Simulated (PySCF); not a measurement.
Gas-phase reaction: 2 SiHF + SiF4 + 3 Cl2 ⇌ 3 SiCl2F2 + H2

Method: PySCF energies plus ideal-gas RRHO corrections (1 bar). † marks an energy on the PBE0/def2-TZVP geometry and frequencies; other levels use their own. All species are closed-shell singlets. B3LYP is the form with VWN-RPA correlation. SiHF: computed as isolated molecules; such fragments, hydroxides, amides, oligomers or adducts are transient or little studied in the gas.

```json
[
 {"level": "B3LYP/def2-TZVP†", "ΔH°(298 K), kJ": "?"},
 {"level": "M06-2X/def2-TZVP†", "ΔH°(298 K), kJ": "-1480"},
 {"level": "PBE/def2-TZVP†", "ΔH°(298 K), kJ": "-1400"},
 {"level": "PBE0/def2-QZVP†", "ΔH°(298 K), kJ": "?"},
 {"level": "PBE0/def2-TZVP", "ΔH°(298 K), kJ": "-1467"}
]
```

Question: Some entries are withheld; supply them.

Answer: 
- B3LYP/def2-TZVP†, ΔH°(298 K), kJ: -1391
- PBE0/def2-QZVP†, ΔH°(298 K), kJ: -1458
